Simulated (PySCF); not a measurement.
Gas-phase reaction: 3 Ga(CH₃)₂Cl = 3 GaH + C₄H₆ (butadiene) + CH₃CCl₃ + 3 H₂

Method: PySCF energies plus ideal-gas RRHO corrections (1 bar). † marks an energy on the PBE0/def2-TZVP geometry and frequencies; other levels use their own. CCSD(T) freezes the core. All species are closed-shell singlets. Ga: all electrons, no relativistic terms. Methyl groups turn as free rotors in Ga(CH₃)₂Cl. Ga(CH₃)₂Cl, GaH: computed as isolated molecules; such fragments, hydroxides, amides, oligomers or adducts are transient or little studied in the gas. CCSD(T) isn't extrapolated to the basis-set limit. The harmonic model lacks anharmonicity and excited electronic states, which grow with temperature; levels with a mode under 35 cm⁻¹ are left out. Internal rotation in C₄H₆ (butadiene), CH₃CCl₃ is treated as a harmonic vibration of one conformer, which makes the entropy rough.

ΔH° and ΔS° at 298 K: BLYP/def2-TZVP† 1009 kJ, 521 J/K; CCSD(T)/def2-SVP† 1151 kJ, 521 J/K; HF/def2-TZVP† 1144 kJ, 521 J/K; PBE/def2-SVP 1150 kJ, 521 J/K.

**Question.** With the heat capacities included, give log10 K (1 bar) at 500, 600, 1800, 2000, 2500 K from BLYP/def2-TZVP†, CCSD(T)/def2-SVP†, HF/def2-TZVP†, PBE/def2-SVP.

**Answer.** 
```json
[
 {"T (K)": "500", "BLYP/def2-TZVP†": "-77.9", "CCSD(T)/def2-SVP†": "-92.7", "HF/def2-TZVP†": "-92.1", "PBE/def2-SVP": "-92.6"},
 {"T (K)": "600", "BLYP/def2-TZVP†": "-60.2", "CCSD(T)/def2-SVP†": "-72.5", "HF/def2-TZVP†": "-72.0", "PBE/def2-SVP": "-72.5"},
 {"T (K)": "1800", "BLYP/def2-TZVP†": "-0.9", "CCSD(T)/def2-SVP†": "-5.0", "HF/def2-TZVP†": "-4.8", "PBE/def2-SVP": "-5.0"},
 {"T (K)": "2000", "BLYP/def2-TZVP†": "2.1", "CCSD(T)/def2-SVP†": "-1.6", "HF/def2-TZVP†": "-1.5", "PBE/def2-SVP": "-1.7"},
 {"T (K)": "2500", "BLYP/def2-TZVP†": "7.3", "CCSD(T)/def2-SVP†": "4.4", "HF/def2-TZVP†": "4.5", "PBE/def2-SVP": "4.3"}
]
```
